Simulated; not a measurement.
A thermal frame of composition Cu11Sn, cell Cu44Sn4, held well above this temperature first [in the run: it was liquid]. Computed with PBE (plane waves, PAW).

```
Item                                              Result
-----------------  -------------------------------------
plane-wave cutoff                                 420 eV
k-points                      one point, (1/4, 1/4, 1/4)
spin               not polarised; no spin-orbit coupling
```

A check of the k-sampling: on the last frame of the same run a denser mesh moved the PBE forces by 0.064 eV/Å rms, the static pressure by -0.09 GPa and the free energy by -2 meV/atom.

```xyz
48
Lattice="8.8982 0.0000 0.0000 0.0000 8.8982 0.0000 0.0000 0.0000 8.8982" Properties=species:S:1:pos:R:3:forces:R:3 pbc="T T T"
Cu   -2.4783    4.2938   -2.7025   0.883  -0.072  -0.223
Cu   -2.3673    6.5419    2.4339   0.026   0.053   0.085
Cu   -1.4954    1.8482    5.4808  -0.790   0.200   1.013
Cu    2.7139    6.0030   -0.7302   0.338   0.655  -0.358
Cu    3.3615    0.0776    5.3735   0.083   0.834   0.185
Cu    4.3377    4.8892    2.8509   0.910   0.452   0.409
Cu   -0.0089    3.1638    7.1860  -0.564   1.006   0.087
Cu    6.9414    2.2557    8.6169   0.231   0.598  -1.591
Cu    9.3394    6.9924    2.9959   0.545   0.100   1.692
Cu    0.1648    4.3361    4.9532  -1.401  -0.868  -0.383
Cu    3.7491    1.9894    2.6558  -0.208   0.386  -0.098
Cu    2.4233    5.9667    1.9893  -1.077  -0.119  -0.868
Cu    0.9311    1.9102    5.3705   1.086   0.380  -0.020
Cu    1.4703   -0.9389    0.1602   0.377   0.455   0.215
Cu    9.9704    4.5236    9.0955   0.534   1.042  -0.048
Cu    1.8923    5.6828    5.3472   1.009   1.300   0.388
Cu   -0.5144    2.3082    3.4886   0.673  -0.445  -1.800
Cu    4.8356    4.5659    7.9222   0.857  -0.031   0.169
Cu    8.4457   -0.5098    7.5370  -0.125   1.197   0.272
Cu    5.8688    0.9742    2.6352   0.793  -0.121   0.190
Cu    8.8223   -6.1694    0.8567   0.254  -0.043   1.131
Cu   -0.3060    6.7053    0.9853  -0.970  -0.019  -1.843
Cu   -2.1310    6.5898    7.5038  -0.477  -1.783  -1.069
Cu    7.7496   -0.3153    3.8983  -0.685   0.850  -0.678
Cu    2.7135    3.8111    7.1997  -0.969  -0.847  -0.057
Cu    7.4023    6.3241    4.6938   0.164  -0.561   0.450
Cu   -0.7512    0.5294    0.9885   0.348  -1.084   0.628
Cu    7.5792    4.7646    8.8075  -0.141  -0.396  -0.921
Cu    6.1432    3.9832   10.3957  -1.155  -0.535  -1.021
Cu    1.9397    1.4446    1.0376   0.750   0.166   0.535
Cu    3.5226    8.5569    7.8595  -0.537   0.216  -0.641
Cu    8.3193    4.7057    2.3860   0.381   0.074   0.374
Cu    4.6373   -2.7283    9.8144   0.341   0.784  -0.690
Cu    3.7491    8.5855    1.3584   0.189   0.380  -0.583
Cu    1.5745    0.7029    3.2238  -0.008  -0.054   0.015
Cu    1.3190    1.3457   -1.0864   0.247  -0.616  -1.161
Cu    4.9263    1.6171    0.3101  -2.663   1.498   1.049
Cu    4.9375   11.0264    6.5840  -0.159   0.082   0.160
Cu    6.4822    3.6125    3.6984  -0.621   0.197   1.433
Cu    3.3041    7.6650   12.2147  -0.012  -0.432   1.384
Cu    3.3578    3.9679    0.8254   0.091  -0.890  -0.134
Cu    0.1831    6.1908    7.2638   1.159  -1.189  -0.353
Cu   -3.1285    8.9606    5.4161   0.325   0.134  -0.114
Cu    1.6364    3.4473    2.6725  -0.128  -0.065   0.014
Sn    0.9280    8.2225   -3.5716   0.022  -0.892   0.907
Sn   -2.9134    8.5670    8.4270   0.126   0.264   0.418
Sn    3.3926    3.6919    4.7132   0.193  -1.426   1.189
Sn    4.7737    6.5858    5.4601  -0.242  -0.817   0.261
```

Problem. At which temperature was this frame sampled?
(A) 790 K
(B) 1350 K
(C) 3900 K
(D) 2300 K

Solution. B, 1350 K. The rms force component is 0.75 eV/Å.
